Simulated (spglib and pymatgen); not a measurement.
Simulated powder pattern, Co Kα, λ = 1.79026 Å (kinematic, ideal powder, no thermal factors, no anomalous dispersion; the 14 strongest lines at most, above 1 %, up to 2θ = 90°):

```
2θ (°)  I/Imax (%)
------  ----------
18.90          100
20.17           57
22.69           39
22.93           23
25.48           62
31.74           89
33.04           36
34.57           82
34.77           24
40.38           44
40.67           41
43.54           23
43.83           37
52.23           28
```

Task: Which structure gives this pattern?
(A) NaCSN, Pnma (No. 62), a = 14.3504 Å, b = 4.1170 Å, c = 5.7937 Å, α = β = γ = 90.00°
(B) Eu8C4I9N7, P3m1 (No. 156), a = b = 10.6189 Å, c = 7.7969 Å, α = β = 90.00°, γ = 120.00°
(C) EuC2(SN)2, C2/c (No. 15), a = 10.2261 Å, b = 6.4465 Å, c = 8.1208 Å, α = γ = 90.00°, β = 91.18°

Result: C, EuC2(SN)2, C2/c (No. 15), a = 10.2261 Å, b = 6.4465 Å, c = 8.1208 Å, α = γ = 90.00°, β = 91.18°

Other candidates: Eu8C4I9N7, DFT-relaxed, Materials Project mp-684011; NaCSN, DFT-relaxed, Materials Project mp-556012.

Coordinates from mp-22175 of the Materials Project (computed, not measured). (spglib and pymatgen; tolerance 0.01 Å.)
